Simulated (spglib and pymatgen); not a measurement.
Space group Fm-3m (No. 225); a = b = c = 11.1220 Å, α = β = γ = 90.00°

```json
[
 {"atom": "Cs", "site": "8c", "symmetry": "-43m", "x": "0.2500", "y": "0.2500", "z": "0.2500"},
 {"atom": "Na", "site": "4b", "symmetry": "m-3m", "x": "0.5000", "y": "0.5000", "z": "0.5000"},
 {"atom": "Pr", "site": "4a", "symmetry": "m-3m", "x": "0.0000", "y": "0.0000", "z": "0.0000"},
 {"atom": "Cl", "site": "24e", "symmetry": "4m.m", "x": "0.0000", "y": "0.0000", "z": "0.2479"}
]
```

Problem. Which lines does a powder of this crystal give with Cu Kα radiation (λ = 1.54184 Å)?

Solution. Simulated powder pattern, Cu Kα, λ = 1.54184 Å (kinematic, ideal powder, no thermal factors, no anomalous dispersion; the 30 strongest lines at most, above 1 %, up to 2θ = 90°):

```tsv
2θ (°)	d (Å)	I/Imax (%)	hkl
13.79	6.421	24	(111)
22.61	3.932	100	(220)
26.58	3.353	14	(311)
27.79	3.211	33	(222)
32.19	2.781	69	(400)
35.17	2.552	6.5	(331)
39.70	2.270	48	(422)
42.22	2.140	6.0	(511)+(333)
46.17	1.966	48	(440)
48.42	1.880	6.0	(531)
52.00	1.759	22	(620)
54.07	1.696	2.1	(533)
54.75	1.677	12	(622)
57.40	1.605	16	(444)
59.34	1.557	3.3	(551)+(711)
62.49	1.486	25	(642)
64.34	1.448	3.5	(731)+(553)
67.35	1.390	7.3	(800)
72.05	1.311	12	(822)+(660)
73.78	1.284	2.0	(751)+(555)
74.35	1.276	4.9	(662)
76.63	1.243	20	(840)
78.32	1.221	2.2	(753)+(911)
81.12	1.186	6.0	(664)
82.79	1.166	1.4	(931)
85.55	1.135	16	(844)
87.21	1.118	1.7	(755)+(933)
89.96	1.091	15	(862)+(10 2 0)
```

The structure is the DFT-relaxed one (GGA, GGA+U or r2SCAN) of Materials Project entry mp-1111820. Analysis: spglib and pymatgen, 0.01 Å.
